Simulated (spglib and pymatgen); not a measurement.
An unreduced description of a crystal follows.

```xyz
8
Lattice="-2.8039 8.4117 -6.1530 -5.6078 5.6078 0.0000 5.6078 0.0000 0.0000" Properties=species:S:1:pos:R:3 pbc="T T T"
Ag     0.9094     3.2570    -2.1190
Ag    -4.6984    11.6688    -5.1955
Ho    -1.8945     8.8648    -5.6895
Ho    -1.8945     6.0609    -2.6130
Se    -1.8945     8.8649    -2.8691
Se    -1.8945    11.6688    -5.4786
Se     0.9094     8.8648    -5.9456
Se     0.9094     6.0609    -2.4021
```

Determine the space group and list the independent atoms.

Tetragonal, point group 4mm, Pearson symbol tI16; the primitive cell holds 8 atoms. Sites, in one of the equivalent choices of origin:

Space group I4₁md (No. 109); a = b = 5.6078 Å, c = 12.3060 Å, α = β = γ = 90.00°

```tsv
atom	site	symmetry	x	y	z
Ho	4a	2mm.	0.0000	0.0000	0.5009
Ag	4a	2mm.	0.0000	0.0000	0.0410
Se	4a	2mm.	0.0000	0.0000	0.7301
Se	4a	2mm.	0.0000	0.0000	0.2680
```

Coordinates from mp-1079429 of the Materials Project (computed, not measured). (spglib and pymatgen; tolerance 0.01 Å.)
